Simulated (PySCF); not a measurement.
Gas-phase reaction: F2 + C2H2 (acetylene) = CH2CF2

Energies from PySCF (xtb for GFN2), thermal terms from the rigid-rotor harmonic-oscillator model, ideal gas at 1 bar. † marks an energy on the PBE0/def2-TZVP geometry and frequencies; other levels use their own. All species are closed-shell singlets.

ωB97M-V/def2-TZVP† gives ΔH°(298 K) = -599 kJ.

Task: What do PBE0/def2-TZVP, BLYP/def2-TZVP†, GFN2-xTB give?

Result: PBE0/def2-TZVP: -618 kJ; BLYP/def2-TZVP†: -552 kJ; GFN2-xTB: -527 kJ. For scale, ΔH°(298 K) is -599 kJ at this level, -607 kJ at ωB97X-V/def2-TZVP†, and runs from -663 to -527 kJ over the 20 levels computed.
